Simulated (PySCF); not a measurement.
Gas-phase reaction: 4 F + C = CF₄

Energies from PySCF, thermal terms from the rigid-rotor harmonic-oscillator model, ideal gas at 1 bar. Table values come from the NASA 1993 polynomials. † marks an energy on the PBE0/def2-TZVP geometry and frequencies. MP2 and CCSD(T) freeze the core. Open shells (unrestricted): F (multiplicity 2, electronic degeneracy 6), C (multiplicity 3, electronic degeneracy 9); the rest are closed-shell singlets. Spin-orbit splitting is ignored; it lowers the true energy and changes the entropy of F, C. MP2 isn't extrapolated to the basis-set limit; its ΔH°(298 K) is -1993.3 kJ in def2-SVP and -2035.7 kJ in def2-TZVPP. CCSD(T) isn't extrapolated to the basis-set limit; its ΔH°(298 K) is -1879.8 kJ in def2-SVP and -1910.6 kJ in def2-TZVPP. The harmonic model lacks anharmonicity and excited electronic states, which grow with temperature; levels with a mode under 35 cm⁻¹ are left out.

ΔH° and ΔS° at 298 K: table -1967 kJ, -532 J/K; BLYP/def2-TZVP† -1968 kJ, -539 J/K; CCSD(T)/def2-SVP† -1880 kJ, -539 J/K; MP2/def2-SVP† -1993 kJ, -539 J/K.

Question: With the heat capacities included, give log10 K at 500, 600, 1600, 1800, 2000 K for each.

Answer: 
```
T (K)  table  BLYP/def2-TZVP†  CCSD(T)/def2-SVP†  MP2/def2-SVP†
-----  -----  ---------------  -----------------  -------------
500    177.5            177.2              168.0          179.9
600    143.1            142.8              135.2          145.0
1600    35.3             35.1               32.3           36.0
1800    28.1             27.9               25.4           28.7
2000    22.3             22.2               19.9           22.9
```
Ten kJ in ΔG° is worth 1.04 decades in K at 500 K and 0.26 at 2000 K. Holding ΔH° and ΔS° at their 298 K values would give 23.6 (table), 23.2 (BLYP/def2-TZVP†), 21.0 (CCSD(T)/def2-SVP†) at 2000 K.
